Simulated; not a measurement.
A series of runs on a (001) slab of Re (parent structure as set up here; 12 atoms in the cell)

```
CELL_PARAMETERS angstrom
      4.83714     0.00000     0.00000
      0.00000     4.83714     0.00000
      0.00000     0.00000    21.25780
ATOMIC_POSITIONS crystal
  Re 0.00000 0.50000 0.32929
  Re 0.00000 0.00000 0.42240
  Re 0.50000 0.00000 0.39137
  Re 0.50000 0.50000 0.36033
  Re 0.00000 0.50000 0.45344
  Re 0.00000 0.00000 0.54656
  Re 0.50000 0.00000 0.51552
  Re 0.50000 0.50000 0.48448
  Re 0.00000 0.50000 0.57759
  Re 0.00000 0.00000 0.67071
  Re 0.50000 0.00000 0.63967
  Re 0.50000 0.50000 0.60863
```

Base run A: PBEsol, default PAW files made with PBE, self-consistent single point.

Its settings: kpoints.mp_grid.grid = 3 3 1; hamiltonian.xc = pbesol; hamiltonian.pseudopotentials = {kind: paw} (the program's default PAW files); scf.occupations.method = methfessel_paxton; scf.occupations.width = 0.1 eV.

The starting cell was generated: these elements placed on a structure prototype, without a prior relaxation; it need not be a known phase or ordering of this composition. The slab is cut from that crystal, and its faces are unrelaxed. Spin polarisation is off. In the base run, forces exceed 1 eV/Å. Without a gap this mesh is coarse (it stands for a supercell whose shortest in-plane vector is 15 Å).

ΔF is the free energy per atom less that of run A. 

| run | scf.occupations.width | ΔF (meV/atom) | largest force (eV/Å) | TS (meV/atom) |
|---|---|---|---|---|
| A | 0.1 eV | 0.00 | 2.761 | 0.5 |
| B | 0.002 eV | 0.82 | 2.889 | 0.0 |
| C | 0.01 eV | 0.74 | 2.857 | 0.1 |
| D | 0.025 eV | 0.54 | 2.834 | 0.3 |
| E | 0.05 eV | 0.26 | 2.786 | 0.5 |
| F | 0.15 eV | -0.40 | 2.792 | 1.5 |
| G | 0.2 eV | -0.95 | 2.801 | 2.4 |
| H | 0.3 eV | -2.3 | 2.828 | 4.5 |
| I | 0.5 eV | -5.8 | 2.964 | 9.8 |
| J | 0.8 eV | -12.7 | 3.116 | 25.1 |

Run D against A: The free energy stays essentially unchanged (within 1 meV/atom) and the largest force goes from 2.761 to 2.834 eV/Å.

Run J against A: The free energy falls by 12.7 meV/atom and the largest force goes from 2.761 to 3.116 eV/Å.

Keys are those of the program.
